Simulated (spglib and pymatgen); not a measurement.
Space group C2/m (No. 12); a = 18.094 Å, b = 8.279 Å, c = 5.724 Å, α = γ = 90.00°, β = 108.31°

```json
[
 {"atom": "Mn", "site": "2a", "symmetry": "2/m", "x": "0.0000", "y": "0.0000", "z": "0.0000"},
 {"atom": "Mn", "site": "4i", "symmetry": "m", "x": "0.3328", "y": "0.0000", "z": "0.3208"},
 {"atom": "Re", "site": "2b", "symmetry": "2/m", "x": "0.0000", "y": "0.5000", "z": "0.0000"},
 {"atom": "Re", "site": "4i", "symmetry": "m", "x": "0.1666", "y": "0.0000", "z": "0.6642"},
 {"atom": "Pb", "site": "4h", "symmetry": "2", "x": "0.5000", "y": "0.2449", "z": "0.5000"},
 {"atom": "Pb", "site": "8j", "symmetry": "1", "x": "0.1670", "y": "0.2494", "z": "0.1936"},
 {"atom": "O", "site": "4g", "symmetry": "2", "x": "0.0000", "y": "0.2663", "z": "0.0000"},
 {"atom": "O", "site": "4i", "symmetry": "m", "x": "0.2407", "y": "0.5000", "z": "0.0579"},
 {"atom": "O", "site": "4i", "symmetry": "m", "x": "0.2325", "y": "0.0000", "z": "0.4480"},
 {"atom": "O", "site": "8j", "symmetry": "1", "x": "0.3328", "y": "0.2637", "z": "0.3541"},
 {"atom": "O", "site": "4i", "symmetry": "m", "x": "0.0780", "y": "0.0000", "z": "0.3670"},
 {"atom": "O", "site": "4i", "symmetry": "m", "x": "0.0957", "y": "0.5000", "z": "0.2785"},
 {"atom": "O", "site": "4i", "symmetry": "m", "x": "0.4403", "y": "0.0000", "z": "0.2324"},
 {"atom": "O", "site": "4i", "symmetry": "m", "x": "0.1008", "y": "0.0000", "z": "0.8621"}
]
```

### Question
List the strongest reflections for Cu Kα radiation (λ = 1.54184 Å).

### Answer
Simulated powder pattern, Cu Kα, λ = 1.54184 Å (kinematic, ideal powder, no thermal factors, no anomalous dispersion; the 30 strongest lines at most, above 1 %, up to 2θ = 90°):

```
2θ (°)  I/Imax (%)             hkl
------  ----------  --------------
18.85           33  (310)+(-1 1 1)
30.88          100           (221)
30.92          100        (-4 2 1)
31.24           52           (600)
31.26           49        (-2 0 2)
36.13          5.9  (-1 3 1)+(330)
38.22          9.8           (620)
38.23          8.6        (-2 2 2)
43.74           29           (040)
44.73           25           (402)
44.83           25        (-8 0 2)
54.73           22           (640)
54.73           21        (-2 4 2)
55.35           22           (821)
55.37           19           (023)
55.42           21       (-10 2 1)
55.44           20        (-6 2 3)
64.34           16           (442)
64.42           16        (-8 4 2)
65.17          8.0        (12 0 0)
65.20          6.6        (-4 0 4)
72.35          9.5           (261)
72.36          9.5        (-4 6 1)
73.79          7.6           (623)
73.96          7.7       (-12 2 3)
81.81          8.6  (12 4 0)+(661)
81.84          7.0        (-4 4 4)
89.22          6.2           (861)
89.28          5.9       (-10 6 1)
89.29          5.6        (-6 6 3)
```

Coordinates from mp-1193019 of the Materials Project (computed, not measured). Analysis: spglib and pymatgen, 0.01 Å.
